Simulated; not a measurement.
A run for the program: R-SVWN5/def2-TZVPP on C2H8BN (SMILES BN(C)C), a point of a torsion scan.

Input for the program:
```yaml
crystal:
  periodic: [false, false, false]
  atoms:
    - {symbol: B, position_ang: [-0.79345850, 1.24955328, 0.51832893]}
    - {symbol: N, position_ang: [-0.10959146, 0.13978486, 0.07230232]}
    - {symbol: C, position_ang: [1.33424473, 0.01245809, 0.15787194]}
    - {symbol: C, position_ang: [-0.73851128, -1.01416353, -0.52866380]}
    - {symbol: H, position_ang: [-1.95880228, 1.29104512, 0.40320787]}
    - {symbol: H, position_ang: [-0.19366046, 2.12967879, 1.00741396]}
    - {symbol: H, position_ang: [1.82340523, 0.55862096, -0.65438797]}
    - {symbol: H, position_ang: [1.63300109, -1.03472810, 0.10971563]}
    - {symbol: H, position_ang: [1.69123370, 0.43298880, 1.09735770]}
    - {symbol: H, position_ang: [-1.81073468, -0.85272418, -0.60003045]}
    - {symbol: H, position_ang: [-0.34267543, -1.19213420, -1.53415403]}
    - {symbol: H, position_ang: [-0.55767979, -1.91109111, 0.07319728]}
basis:
  gaussian:
    orbitals: def2-TZVPP
hamiltonian:
  xc: {name: SVWN5}
scf: {lower_state_search: off}
```

### Question
What total energy does the run end on?

### Answer
-159.1933 hartree.
